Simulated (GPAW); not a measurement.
## Work function of Ta2CCl2 MXene monolayer at several levels

How far do functional and basis move the work function of Ta2CCl2 MXene monolayer?

Program: GPAW 26.7.0. Level of theory: GPAW, PAW setups; layer in a repeated cell with vacuum, relaxation of atoms and in-plane cell, in the first sound run; inputs show where later runs differ. Results are calculated unless marked as measured.

### Step 1. The structure

The cell holds 5 atoms: 2 Cl, 2 Ta and 1 C. Its edges and angles: a = 3.226 Å, b = 3.226 Å, c = 22.029 Å, α = 90.0°, β = 90.0°, γ = 120.0°. Vacuum lies along c.

### Step 2. Relaxing the atoms

The atoms are relaxed first, since the surface dipole, and with it the work function, follows the positions of the outer layers.

run.py

```python
import json
import numpy as np
from ase import Atoms
from ase.filters import FrechetCellFilter
from ase.optimize import BFGS
from gpaw import GPAW, PW

slab = Atoms(
    ['Cl', 'Ta', 'C', 'Ta', 'Cl'],
    positions=[
        [-0.00000, 1.86258, 8.00000],
        [1.61304, 0.93129, 9.74164],
        [0.00000, 0.00000, 11.01456],
        [-0.00000, 1.86258, 12.28749],
        [1.61304, 0.93129, 14.02913]],
    cell=[[3.22608, 0.0, 0.0], [-1.61304, 2.79387, 0.0], [0.0, 0.0, 22.0291]],
    pbc=[True, True, True])

slab.calc = GPAW(mode=PW(600), xc='PBE', kpts={'size': (12, 12, 1), 'gamma': True},
                 occupations={'name': 'fermi-dirac', 'width': 0.05}, nbands='160%',
                 convergence={'density': 1e-05}, maxiter=200,
                 symmetry={'tolerance': 1e-3}, txt='slab.txt')
result = {}
# The in-plane cell is free; stress needs a cell that repeats along all three vectors
path = []
opt = BFGS(FrechetCellFilter(slab, mask=[1, 1, 0, 0, 0, 1]), maxstep=0.2)
opt.attach(lambda: path.append((slab.get_potential_energy(), slab.positions.tolist(), slab.get_forces().tolist())))
result['relaxed'] = bool(opt.run(fmax=0.02, steps=45))
result['path'] = path
result['cell'] = slab.cell.tolist()
print('in-plane lattice', slab.cell.cellpar().round(4)[[0, 1, 5]])
energy = slab.get_potential_energy()
fermi = slab.calc.get_fermi_level()
v = slab.calc.get_electrostatic_potential().mean((0, 1)) - fermi
n = slab.calc.get_pseudo_density().mean((0, 1))
L = slab.cell[2, 2]
z = np.arange(len(v)) * L / len(v)
low, high = slab.positions[:, 2].min(), slab.positions[:, 2].max()
below, above = np.interp([low - 5.8, high + 5.8], z, v)
slopes = [np.interp(x, z, np.gradient(v, z)) for x in (low - 5.8, high + 5.8)]
eps = np.array([[slab.calc.get_eigenvalues(k, s) for k in range(len(slab.calc.get_ibz_k_points()))]
                for s in range(slab.calc.get_number_of_spins())]) - fermi
top, bottom = eps[eps < 0].max(), eps[eps > 0].min()
dipole = slab.get_dipole_moment()[2]
print(f'energy {energy:.4f} eV, Fermi level {fermi:.4f} eV, dipole {dipole:.5f} e A')
print(f'potential 5.8 A off the faces, from the Fermi level: lower {below:.4f} eV, upper {above:.4f} eV')
print(f'slope of the potential there: lower {slopes[0]:.5f}, upper {slopes[1]:.5f} eV/A')
print(f'nearest levels on the mesh: {top:.4f} and {bottom:.4f} eV')
print('magnetic moment', round(slab.get_magnetic_moment(), 3))
result.update(energy=energy, fermi=fermi, dipole=dipole, below=below, above=above, slopes=slopes, edges=[top, bottom],
              z=z.tolist(), v=v.tolist(), n=n.tolist(), positions=slab.positions.tolist(),
              forces=slab.get_forces(apply_constraint=False).tolist(), moments=slab.get_magnetic_moments().tolist())
json.dump(result, open('result.json', 'w'))
```

Launch:

```console
OMP_NUM_THREADS=1 OPENBLAS_NUM_THREADS=1 python run.py
```

Log:

```text
Step          Energy          fmax
BFGS:    0      -36.267747        3.881988
BFGS:    1      -36.696185        3.019484
BFGS:    2      -36.626502        3.285098
BFGS:    3      -36.992811        0.571519
BFGS:    4      -37.006635        0.538372
BFGS:    5      -37.139559        0.122925
BFGS:    6      -37.140449        0.077740
BFGS:    7      -37.140806        0.059178
BFGS:    8      -37.141293        0.029762
BFGS:    9      -37.141533        0.016741
in-plane lattice [  3.3194   3.3194 120.    ]
energy -37.1360 eV, Fermi level 1.6991 eV, dipole 0.00047 e A
potential 5.8 A off the faces, from the Fermi level: lower 3.6555 eV, upper 3.6536 eV
slope of the potential there: lower 0.00042, upper 0.00040 eV/A
nearest levels on the mesh: -0.2307 and 0.0479 eV
magnetic moment 0.0
```

Wall time 15 min (1 thread of Arm Neoverse V1, shared host); peak memory 0.47 GiB.

This step gave:

| Quantity | Value |
| --- | --- |
| dipole along the normal | 4.73e-4 e·Å |
| levels nearest the Fermi level on the mesh | -0.2307, 0.04792 eV from the Fermi level |

The electrostatic potential energy of an electron (without an applied field's), less the Fermi level, planar mean oscillates, so the rows of the table below give means over windows of 1.76 Å about each position, cut where the curve ends. Its maxima inside the range that stand out by 2 % of the span (Å: eV): 8.9: -4.56, 10.7: -11.7, 11.4: -11.7, 13.1: -4.57. Its minima: 8.1: -18.5, 10.0: -22.0, 11.0: -14.0, 12.1: -22.0, 13.9: -18.5.

The electrostatic potential energy of an electron (without an applied field's), less the Fermi level, planar mean by z; means over each step:

| z (Å) | electrostatic potential energy of an electron (without an applied field's), less the Fermi level, planar mean (eV) |
| --- | --- |
| 0.88 | 3.65 |
| 2.64 | 3.66 |
| 4.40 | 3.66 |
| 6.16 | 3.46 |
| 7.92 | -7.89 |
| 9.68 | -13.9 |
| 11.44 | -15.5 |
| 13.20 | -11.1 |
| 14.96 | -0.158 |
| 16.72 | 3.64 |
| 18.48 | 3.65 |
| 20.24 | 3.65 |

The pseudo valence density, planar mean oscillates, so the rows of the table below give means over windows of 1.59 Å about each position, cut where the curve ends. Its maxima inside the range that stand out by 2 % of the span (Å: e/Å³): 8.5: 0.525, 10.0: 1.23, 12.0: 1.23, 13.6: 0.525. Its minima: 9.0: 0.322, 11.1: 0.622, 13.0: 0.322.

Pseudo valence density, planar mean against z; means over each step:

| z (Å) | pseudo valence density, planar mean (e/Å³) |
| --- | --- |
| 3.98 | 9.5e-6 |
| 5.57 | 0.00137 |
| 7.16 | 0.181 |
| 8.75 | 0.449 |
| 10.34 | 0.864 |
| 11.93 | 0.853 |
| 13.52 | 0.436 |
| 15.11 | 0.114 |
| 16.70 | 6.5e-4 |
| 18.29 | 5.0e-6 |

The relaxation lowered the energy of the cell by 0.882 eV (energies extrapolated to zero smearing; the optimiser's log prints free energies). The largest force left on a free atom is 0.017 eV/Å.

### Step 3. The slab's potential

The work function is the vacuum plateau of the electrostatic potential less the Fermi level; a dipole layer lets the two faces have plateaus of their own.

This step: GPAW, PAW setups; slab in vacuum (GPAW 26.7.0).

The cell differs from the one that the last finished run ended in (c 22.029 → 21.763 Å).

run.py: that of step 2 with these lines changed.

```diff
@@ -3,4 +3,2 @@
 from ase import Atoms
-from ase.filters import FrechetCellFilter
-from ase.optimize import BFGS
 from gpaw import GPAW, PW
@@ -10,23 +8,16 @@
     positions=[
-        [-0.00000, 1.86258, 8.00000],
-        [1.61304, 0.93129, 9.74164],
-        [0.00000, 0.00000, 11.01456],
-        [-0.00000, 1.86258, 12.28749],
-        [1.61304, 0.93129, 14.02913]],
-    cell=[[3.22608, 0.0, 0.0], [-1.61304, 2.79387, 0.0], [0.0, 0.0, 22.0291]],
-    pbc=[True, True, True])
+        [-0.00000, 1.91648, 8.00000],
+        [1.65972, 0.95824, 9.81237],
+        [-0.00000, -0.00000, 10.88157],
+        [-0.00000, 1.91648, 11.95078],
+        [1.65972, 0.95824, 13.76315]],
+    cell=[[3.31943, -0.0, 0.0], [-1.65972, 2.87471, 0.0], [0.0, 0.0, 21.7631]],
+    pbc=[True, True, False])
 
-slab.calc = GPAW(mode=PW(600), xc='PBE', kpts={'size': (12, 12, 1), 'gamma': True},
+slab.calc = GPAW(mode=PW(500), xc='PBE', kpts={'size': (12, 12, 1), 'gamma': True},
                  occupations={'name': 'fermi-dirac', 'width': 0.05}, nbands='160%',
                  convergence={'density': 1e-05}, maxiter=200,
+                 poissonsolver={'dipolelayer': 'xy'},
                  symmetry={'tolerance': 1e-3}, txt='slab.txt')
 result = {}
-# The in-plane cell is free; stress needs a cell that repeats along all three vectors
-path = []
-opt = BFGS(FrechetCellFilter(slab, mask=[1, 1, 0, 0, 0, 1]), maxstep=0.2)
-opt.attach(lambda: path.append((slab.get_potential_energy(), slab.positions.tolist(), slab.get_forces().tolist())))
-result['relaxed'] = bool(opt.run(fmax=0.02, steps=45))
-result['path'] = path
-result['cell'] = slab.cell.tolist()
-print('in-plane lattice', slab.cell.cellpar().round(4)[[0, 1, 5]])
 energy = slab.get_potential_energy()
```

Log:

```text
energy -37.1089 eV, Fermi level 1.7643 eV, dipole 0.00081 e A
potential 5.8 A off the faces, from the Fermi level: lower 3.6627 eV, upper 3.6473 eV
slope of the potential there: lower -0.00004, upper 0.00004 eV/A
nearest levels on the mesh: -0.2306 and 0.0479 eV
magnetic moment 0.0
```

The job ended after 100 s (1 thread; peak memory 0.27 GiB).

Numbers from this step:

```yaml
dipole_along_the_normal: 8.05e-4 e·Å
levels_nearest_the_fermi_level_on_the_mesh: -0.2306, 0.04787 eV from the Fermi level
upper_work_function: 3.647 eV
lower_work_function: 3.663 eV
```

The electrostatic potential energy of an electron (without an applied field's), less the Fermi level, planar mean oscillates, so the rows of the table below give means over windows of 1.72 Å about each position, cut where the curve ends. Its maxima inside the range that stand out by 2 % of the span (Å: eV): 8.8: -4.59, 10.5: -11.7, 11.2: -11.7, 13.0: -4.60. Its minima: 8.0: -18.5, 9.8: -22.0, 10.9: -14.0, 12.0: -22.0, 13.8: -18.5.

Table of electrostatic potential energy of an electron (without an applied field's), less the Fermi level, planar mean by z; means over each step:

z (Å), electrostatic potential energy of an electron (without an applied field's), less the Fermi level, planar mean (eV) and a bar from the least value:
```
     0.86        3.7 ##############################
     2.58        3.7 ##############################
     4.30        3.7 ##############################
     6.02        3.5 ##############################
     7.74       -7.8 ###########
     9.46      -13.6 ##
    11.18      -14.9 
    12.90      -11.2 ######
    14.62       -2.5 ####################
    16.34        3.6 ##############################
    18.06        3.6 ##############################
    19.78        3.6 ##############################
    21.50        3.6 ##############################
```

The pseudo valence density, planar mean oscillates, so the rows of the table below give means over windows of 1.45 Å about each position, cut where the curve ends. Its maxima inside the range that stand out by 2 % of the span (Å: e/Å³): 8.3: 0.523, 9.8: 1.26, 12.0: 1.26, 13.4: 0.523. Its minima: 8.9: 0.318, 10.9: 0.621, 12.9: 0.318.

The pseudo valence density, planar mean by z; means over each step:

| z (Å) | pseudo valence density, planar mean (e/Å³) |
| --- | --- |
| 3.62 | 4.5e-6 |
| 5.07 | 3.6e-4 |
| 6.52 | 0.0478 |
| 7.97 | 0.441 |
| 9.42 | 0.750 |
| 10.87 | 0.693 |
| 12.32 | 0.755 |
| 13.77 | 0.442 |
| 15.22 | 0.0500 |
| 16.67 | 3.8e-4 |
| 18.12 | 4.7e-6 |

The potential is flat to 4.5e-5 eV/Å where it is read, so the vacuum is wide enough.

### Step 4. Self-consistent run: xc = "LDA"

The same geometry under LDA, to see how far the functional moves the levels against the vacuum.

run.py: that of step 3 with these lines changed.

```diff
@@ -16,3 +16,3 @@
 
-slab.calc = GPAW(mode=PW(500), xc='PBE', kpts={'size': (12, 12, 1), 'gamma': True},
+slab.calc = GPAW(mode=PW(500), xc='LDA', kpts={'size': (12, 12, 1), 'gamma': True},
                  occupations={'name': 'fermi-dirac', 'width': 0.05}, nbands='160%',
```

Log:

```text
energy -41.4441 eV, Fermi level 1.4479 eV, dipole 0.00081 e A
potential 5.8 A off the faces, from the Fermi level: lower 3.9636 eV, upper 3.9481 eV
slope of the potential there: lower -0.00004, upper 0.00005 eV/A
nearest levels on the mesh: -0.2302 and 0.0543 eV
magnetic moment 0.0
```

Elapsed: 98 s, on 1 thread; peak memory 0.27 GiB.

This step gave:

```
dipole along the normal                    : 8.07e-4 e·Å
levels nearest the Fermi level on the mesh : -0.2302, 0.05426 eV from the Fermi level
upper work function                        : 3.948 eV
lower work function                        : 3.964 eV
```

The electrostatic potential energy of an electron (without an applied field's), less the Fermi level, planar mean oscillates, so the rows of the table below give means over windows of 1.72 Å about each position, cut where the curve ends. Its maxima inside the range that stand out by 2 % of the span (Å: eV): 8.8: -4.21, 10.5: -11.4, 11.2: -11.4, 13.0: -4.22. Its minima: 8.0: -18.2, 9.8: -21.6, 10.9: -13.6, 12.0: -21.6, 13.8: -18.2.

Electrostatic potential energy of an electron (without an applied field's), less the Fermi level, planar mean against z; means over each step:

| z (Å) | electrostatic potential energy of an electron (without an applied field's), less the Fermi level, planar mean (eV) |
| --- | --- |
| 0.86 | 3.96 |
| 2.58 | 3.96 |
| 4.30 | 3.96 |
| 6.02 | 3.78 |
| 7.74 | -7.54 |
| 9.46 | -13.2 |
| 11.18 | -14.5 |
| 12.90 | -10.9 |
| 14.62 | -2.22 |
| 16.34 | 3.92 |
| 18.06 | 3.95 |
| 19.78 | 3.95 |
| 21.50 | 3.95 |

The pseudo valence density, planar mean oscillates, so the rows of the table below give means over windows of 1.45 Å about each position, cut where the curve ends. Its maxima inside the range that stand out by 2 % of the span (Å: e/Å³): 8.3: 0.522, 9.8: 1.26, 12.0: 1.26, 13.4: 0.522. Its minima: 8.9: 0.320, 10.9: 0.620, 12.9: 0.320.

Table of pseudo valence density, planar mean by z; means over each step:

| z (Å) | pseudo valence density, planar mean (e/Å³) |
| --- | --- |
| 3.62 | 3.9e-6 |
| 5.07 | 3.6e-4 |
| 6.52 | 0.0480 |
| 7.97 | 0.440 |
| 9.42 | 0.751 |
| 10.87 | 0.693 |
| 12.32 | 0.756 |
| 13.77 | 0.441 |
| 15.22 | 0.0502 |
| 16.67 | 3.8e-4 |
| 18.12 | 4.1e-6 |

Force by atom:

| atom | x (eV/Å) | y (eV/Å) | z (eV/Å) | size |
| --- | --- | --- | --- | --- |
| Cl1 | 0.000 | 0.000 | 0.611 | 0.611 |
| Ta2 | 0.000 | 0.000 | 0.379 | 0.379 |
| C3 | 0.000 | 0.000 | 0.000 | 0.000 |
| Ta4 | 0.000 | 0.000 | -0.379 | 0.379 |
| Cl5 | 0.000 | 0.000 | -0.611 | 0.611 |

The upper face's work function is 3.948 eV, against 3.647 eV in the first plane-wave PBE run at this geometry.

### Step 5. Self-consistent run: xc = "RPBE"

The same geometry under RPBE, to see how far the functional moves the levels against the vacuum.

run.py: that of step 4 with these lines changed.

```diff
@@ -16,3 +16,3 @@
 
-slab.calc = GPAW(mode=PW(500), xc='LDA', kpts={'size': (12, 12, 1), 'gamma': True},
+slab.calc = GPAW(mode=PW(500), xc='RPBE', kpts={'size': (12, 12, 1), 'gamma': True},
                  occupations={'name': 'fermi-dirac', 'width': 0.05}, nbands='160%',
```

Log:

```text
energy -35.0532 eV, Fermi level 1.8732 eV, dipole 0.00080 e A
potential 5.8 A off the faces, from the Fermi level: lower 3.5546 eV, upper 3.5392 eV
slope of the potential there: lower -0.00004, upper 0.00004 eV/A
nearest levels on the mesh: -0.2299 and 0.0468 eV
magnetic moment 0.0
```

The job ended after 100 s (1 thread; peak memory 0.27 GiB).

This step gave:

* dipole along the normal: 8.05e-4 e·Å
* levels nearest the Fermi level on the mesh: -0.2299, 0.04682 eV from the Fermi level
* upper work function: 3.539 eV
* lower work function: 3.555 eV

The electrostatic potential energy of an electron (without an applied field's), less the Fermi level, planar mean oscillates, so the rows of the table below give means over windows of 1.72 Å about each position, cut where the curve ends. Its maxima inside the range that stand out by 2 % of the span (Å: eV): 8.8: -4.71, 10.5: -11.8, 11.2: -11.8, 13.0: -4.72. Its minima: 8.0: -18.6, 9.8: -22.1, 10.9: -14.1, 12.0: -22.1, 13.8: -18.6.

Electrostatic potential energy of an electron (without an applied field's), less the Fermi level, planar mean against z; means over each step:

z (Å), electrostatic potential energy of an electron (without an applied field's), less the Fermi level, planar mean (eV) and a bar from the least value:
```
     0.86        3.6 ##############################
     2.58        3.6 ##############################
     4.30        3.6 ##############################
     6.02        3.4 ##############################
     7.74       -7.9 ###########
     9.46      -13.7 ##
    11.18      -15.0 
    12.90      -11.4 ######
    14.62       -2.6 ####################
    16.34        3.5 ##############################
    18.06        3.5 ##############################
    19.78        3.5 ##############################
    21.50        3.5 ##############################
```

The upper face's work function is 3.539 eV, against 3.647 eV in the first plane-wave PBE run at this geometry.

### Step 6. Self-consistent run: xc = "revPBE"

The same geometry under revPBE, to see how far the functional moves the levels against the vacuum.

run.py: that of step 5 with these lines changed.

```diff
@@ -16,3 +16,3 @@
 
-slab.calc = GPAW(mode=PW(500), xc='RPBE', kpts={'size': (12, 12, 1), 'gamma': True},
+slab.calc = GPAW(mode=PW(500), xc='revPBE', kpts={'size': (12, 12, 1), 'gamma': True},
                  occupations={'name': 'fermi-dirac', 'width': 0.05}, nbands='160%',
```

Log:

```text
energy -35.3590 eV, Fermi level 1.8661 eV, dipole 0.00080 e A
potential 5.8 A off the faces, from the Fermi level: lower 3.5495 eV, upper 3.5341 eV
slope of the potential there: lower -0.00004, upper 0.00005 eV/A
nearest levels on the mesh: -0.2297 and 0.0463 eV
magnetic moment 0.0
```

Elapsed: 100 s, on 1 thread; peak memory 0.27 GiB.

Numbers from this step:

- levels nearest the Fermi level on the mesh: -0.2297, 0.04630 eV from the Fermi level
- upper work function: 3.534 eV
- lower work function: 3.549 eV

The electrostatic potential energy of an electron (without an applied field's), less the Fermi level, planar mean oscillates, so the rows of the table below give means over windows of 1.72 Å about each position, cut where the curve ends. Its maxima inside the range that stand out by 2 % of the span (Å: eV): 8.8: -4.68, 10.5: -11.8, 11.2: -11.8, 13.0: -4.69. Its minima: 8.0: -18.6, 9.8: -22.0, 10.9: -14.1, 12.0: -22.0, 13.8: -18.6.

Table of electrostatic potential energy of an electron (without an applied field's), less the Fermi level, planar mean by z; means over each step:

z (Å), electrostatic potential energy of an electron (without an applied field's), less the Fermi level, planar mean (eV) and a bar from the least value:
```
     0.86        3.5 ##############################
     2.58        3.5 ##############################
     4.30        3.5 ##############################
     6.02        3.4 ##############################
     7.74       -7.9 ###########
     9.46      -13.7 ##
    11.18      -15.0 
    12.90      -11.3 ######
    14.62       -2.6 ####################
    16.34        3.5 ##############################
    18.06        3.5 ##############################
    19.78        3.5 ##############################
    21.50        3.5 ##############################
```

The upper face's work function is 3.534 eV, against 3.647 eV in the first plane-wave PBE run at this geometry.

### Step 7. Self-consistent run: xc = "vdW-DF2"

The same geometry under vdW-DF2, to see how far the functional moves the levels against the vacuum (the van der Waals functionals take revPBE setups).

run.py: that of step 6 with these lines changed.

```diff
@@ -16,3 +16,3 @@
 
-slab.calc = GPAW(mode=PW(500), xc='revPBE', kpts={'size': (12, 12, 1), 'gamma': True},
+slab.calc = GPAW(mode=PW(500), xc='vdW-DF2', kpts={'size': (12, 12, 1), 'gamma': True},
                  occupations={'name': 'fermi-dirac', 'width': 0.05}, nbands='160%',
```

Log:

```text
energy -396.1313 eV, Fermi level 1.5073 eV, dipole 0.00080 e A
potential 5.8 A off the faces, from the Fermi level: lower 4.1023 eV, upper 4.0869 eV
slope of the potential there: lower -0.00130, upper 0.00130 eV/A
nearest levels on the mesh: -0.1920 and 0.0402 eV
magnetic moment 0.0
```

The job ended after 6 min (1 thread; peak memory 0.47 GiB).

Numbers from this step:

* levels nearest the Fermi level on the mesh: -0.1920, 0.04023 eV from the Fermi level
* upper work function: 4.087 eV
* lower work function: 4.102 eV

Table of electrostatic potential energy of an electron (without an applied field's), less the Fermi level, planar mean by z:

| z (Å) | electrostatic potential energy of an electron (without an applied field's), less the Fermi level, planar mean (eV) |
| --- | --- |
| 0.0 | 4.10 |
| 0.5 | 4.10 |
| 1.0 | 4.10 |
| 1.5 | 4.10 |
| 2.0 | 4.10 |
| 2.5 | 4.10 |
| 3.0 | 4.10 |
| 3.5 | 4.10 |
| 4.0 | 4.10 |
| 4.5 | 4.10 |
| 5.0 | 4.09 |
| 5.5 | 4.08 |
| 6.0 | 4.02 |
| 6.5 | 3.76 |
| 7.0 | 2.40 |
| 7.5 | -4.43 |
| 8.0 | -18.3 |
| 8.5 | -7.05 |
| 9.0 | -6.45 |
| 9.5 | -17.7 |
| 10.0 | -20.5 |
| 10.5 | -11.9 |
| 11.0 | -13.3 |
| 11.5 | -15.0 |
| 12.0 | -22.0 |
| 12.5 | -11.6 |
| 13.0 | -4.80 |
| 13.5 | -13.3 |
| 14.0 | -13.0 |
| 14.5 | 0.0780 |
| 15.0 | 3.30 |
| 15.5 | 3.92 |
| 16.0 | 4.04 |
| 16.5 | 4.07 |
| 17.0 | 4.08 |
| 17.5 | 4.08 |
| 18.0 | 4.08 |
| 18.5 | 4.09 |
| 19.0 | 4.09 |
| 19.5 | 4.09 |
| 20.0 | 4.09 |
| 20.5 | 4.09 |
| 21.0 | 4.09 |
| 21.5 | 4.09 |

The upper face's work function is 4.087 eV, against 3.647 eV in the first plane-wave PBE run at this geometry.

(Part 1 of 2 ends here.)

[Logs are printed without paths, hosts, clocks, repeated set-up lines and the standing remarks that a program may print on its own settings, such as how far it seeks lower states.]

[Hosts, paths, dates, database ids (printed as entryN), source tags and the programs' standing remarks are cut or masked in the printed files.]
